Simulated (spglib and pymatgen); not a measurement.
**La2Ti2O7 in Cmc2₁**

Space group Cmc2₁ (No. 36); a = 3.914 Å, b = 25.597 Å, c = 5.570 Å, α = 90.00°, β = 90.00°, γ = 90.00°

```json
[
 {"atom": "La", "site": "4a", "symmetry": "m..", "x": "0.0000", "y": "0.2976", "z": "0.1622"},
 {"atom": "La", "site": "4a", "symmetry": "m..", "x": "0.0000", "y": "0.5528", "z": "0.2445"},
 {"atom": "Ti", "site": "4a", "symmetry": "m..", "x": "0.0000", "y": "0.1627", "z": "0.2035"},
 {"atom": "Ti", "site": "4a", "symmetry": "m..", "x": "0.0000", "y": "0.0603", "z": "0.7410"},
 {"atom": "O", "site": "4a", "symmetry": "m..", "x": "0.0000", "y": "0.2196", "z": "0.4185"},
 {"atom": "O", "site": "4a", "symmetry": "m..", "x": "0.0000", "y": "0.1169", "z": "0.5506"},
 {"atom": "O", "site": "4a", "symmetry": "m..", "x": "0.0000", "y": "0.6534", "z": "0.2432"},
 {"atom": "O", "site": "4a", "symmetry": "m..", "x": "0.0000", "y": "0.4506", "z": "0.2686"},
 {"atom": "O", "site": "4a", "symmetry": "m..", "x": "0.0000", "y": "0.0110", "z": "0.4762"},
 {"atom": "O", "site": "4a", "symmetry": "m..", "x": "0.0000", "y": "0.0921", "z": "0.0596"},
 {"atom": "O", "site": "4a", "symmetry": "m..", "x": "0.0000", "y": "0.2024", "z": "0.9364"}
]
```

Problem. Do the factor-group analysis of the Γ-point phonons.

Solution. Point group mm2, 22 atoms in the primitive cell, 66 modes. Γ = 22A1 + 11A2 + 11B1 + 22B2. Acoustic: A1 + B1 + B2. IR active: 21A1 + 10B1 + 21B2. Raman active: 21A1 + 11A2 + 10B1 + 21B2. Silent: none. (Labels as in phonopy's character tables, standard setting.)

The structure is the DFT-relaxed one (GGA, GGA+U or r2SCAN) of Materials Project entry mp-8154. By spglib and pymatgen, symprec 0.01 Å.
